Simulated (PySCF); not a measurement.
System: C3H5O, net charge 0, doublet state. It need not be the lowest isomer of its formula. 
Geometry from a B3LYP-D3(BJ)/def2-TZVP (unnamed code) optimisation:
SMILES: C=[C]CO
```xyz
9

C      1.7727    -0.3778    -0.4945
C      0.7542     0.1352     0.1421
C     -0.6347     0.5232    -0.1469
O     -1.5987    -0.1656     0.6396
H      1.7058    -0.6417    -1.5533
H      2.7284    -0.5633    -0.0156
H     -0.8226     0.3671    -1.2249
H     -0.7873     1.5852     0.0556
H     -1.3879    -1.1059     0.6175
```
Charge 0, spin multiplicity 2.

Dispersion corrections to the total energy (kcal/mol) from the dftd3 and dftd4 libraries through PySCF: D3(BJ) without and D4 with the three-body term, each with the damping fitted for the functional named.

| functional | D3(BJ) | D4 |
|---|---|---|
| CAM-B3LYP | -2.26 | -2.34 |
| B3LYP | -5.32 | -4.55 |
| r2SCAN | -0.86 | -0.71 |
| revPBE | … | -10.35 |
| BP86 | -4.67 | -3.66 |
| BHLYP | -4.02 | … |
| HF | -27.49 | … |

Task: Complete the blanks.

Result: 
- revPBE, D3(BJ): -8.36
- BHLYP, D4: -3.08
- HF, D4: -11.37
